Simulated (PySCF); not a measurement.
Gas-phase reaction: C2F4 + H2 = CH2FCF3

Energies from PySCF, thermal terms from the rigid-rotor harmonic-oscillator model, ideal gas at 1 bar. † marks an energy on the PBE0/def2-TZVP geometry and frequencies; other levels use their own. MP2 freezes the core. 6-31G* has spherical d functions here. All species are closed-shell singlets. B3LYP is the form with VWN-RPA correlation. MP2 isn't extrapolated to the basis-set limit.

```csv
level,"ΔH°(298 K), kJ"
B3LYP/def2-TZVP†,(withheld)
HF/6-31G*,(withheld)
M06-2X/def2-TZVP†,-233
MP2/def2-SVP†,-251
MP2/def2-TZVPP†,-245
PBE/def2-TZVP†,(withheld)
PBE0/def2-SVP†,-243
PBE0/def2-TZVP,-232
r2SCAN/def2-TZVP†,(withheld)
ωB97M-V/def2-TZVP†,-234
```

Task: Fill in the missing entries.

Result: 
- B3LYP/def2-TZVP†, ΔH°(298 K), kJ: -213
- HF/6-31G*, ΔH°(298 K), kJ: -272
- PBE/def2-TZVP†, ΔH°(298 K), kJ: -207
- r2SCAN/def2-TZVP†, ΔH°(298 K), kJ: -228
